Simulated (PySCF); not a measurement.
Gas-phase reaction: WO3 + 4 ClO ⇌ WOCl4 + 2 O3

Energies from PySCF, thermal terms from the rigid-rotor harmonic-oscillator model, ideal gas at 1 bar. † marks an energy on the PBE0/def2-TZVP geometry and frequencies; other levels use their own. Open shells (unrestricted): ClO (multiplicity 2); the rest are closed-shell singlets. Spin-orbit splitting is ignored; it lowers the true energy and changes the entropy of ClO. W: scalar-relativistic def2 core potential, no spin-orbit coupling. Strong static correlation: O3.

```json
[
 {"level": "M06-2X/def2-TZVP†", "ΔH°(298 K), kJ": "-321"},
 {"level": "PBE0/def2-SVP†", "ΔH°(298 K), kJ": "___"},
 {"level": "PBE0/def2-TZVP", "ΔH°(298 K), kJ": "___"},
 {"level": "r2SCAN/def2-TZVP†", "ΔH°(298 K), kJ": "-394"},
 {"level": "ωB97M-V/def2-TZVP†", "ΔH°(298 K), kJ": "___"},
 {"level": "ωB97X-V/def2-TZVP†", "ΔH°(298 K), kJ": "-355"}
]
```

Task: Some entries are withheld; supply them.

Result: 
- PBE0/def2-SVP†, ΔH°(298 K), kJ: -474
- PBE0/def2-TZVP, ΔH°(298 K), kJ: -354
- ωB97M-V/def2-TZVP†, ΔH°(298 K), kJ: -358
